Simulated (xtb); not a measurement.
(2R)-2-fluorobutan-1-ol (C4H9FO), SMILES CC[C@@H](F)CO. All values are semi-empirical tight-binding results from xtb (GFN2-xTB unless named), good for trends rather than for accurate numbers. Geometry: GFN2-xTB. Other conformers were not sampled.

Optimised geometry:

```xyz
15

C     -2.3345     0.2515     0.3164
C     -1.0004     0.4607    -0.3892
C      0.1200    -0.3535     0.2459
F     -0.0929    -1.7019     0.0202
C      1.5000     0.0056    -0.3232
O      1.8887     1.3106     0.0145
H     -2.6038    -0.8020     0.3029
H     -3.1177     0.8153    -0.1835
H     -2.2792     0.5812     1.3519
H     -1.0853     0.1640    -1.4362
H     -0.7068     1.5110    -0.3536
H      0.1183    -0.2322     1.3396
H      2.2321    -0.7361     0.0253
H      1.4653    -0.0274    -1.4146
H      1.9937     1.3736     0.9708
```
Charge 0, spin multiplicity 1.

```yaml
orbital_gap: 11.44 eV
dipole_moment: 1.87 D
zero_point_energy: 79.2 kcal/mol
G − E(el) at 298.15 K (modified RRHO): 59.4 kcal/mol
static polarisability (D4 model): 56.9 bohr³
solvation energy, GFN2-xTB/ALPB(water): -5.9 kcal/mol
solvation energy, GFN2-xTB/ALPB(ch2cl2): -5.9 kcal/mol
```

Computed IR lines (harmonic; lines under 4 % of the strongest left out, lines within 3 cm⁻¹ merged):
ν (cm⁻¹): 239 (w), 342 (vs), 470 (w), 502 (w), 994 (s), 1034 (m), 1104 (s), 1280 (w), 1316 (s), 1342 (w), 1500 (w), 2880 (m), 2894 (m), 2992 (m), 2999 (w), 3032 (m), 3044 (m), 3538 (w) (against the strongest line: vs over 80 %, s over 45 %, m over 15 %, w over 4 %, vw less)

Computed atomic charges and the Wiberg bond orders between heavy atoms:
charges (e) C1 -0.10, C2 -0.07, C3 0.13, F4 -0.26, C5 0.07, O6 -0.43, H7 0.05, H8 0.04, H9 0.04, H10 0.05, H11 0.05, H12 0.04, H13 0.04, H14 0.06, H15 0.29. Bond orders C1–C2 1.02, C2–C3 1.00, C3–F4 0.92, C3–C5 0.98, C5–O6 1.01.
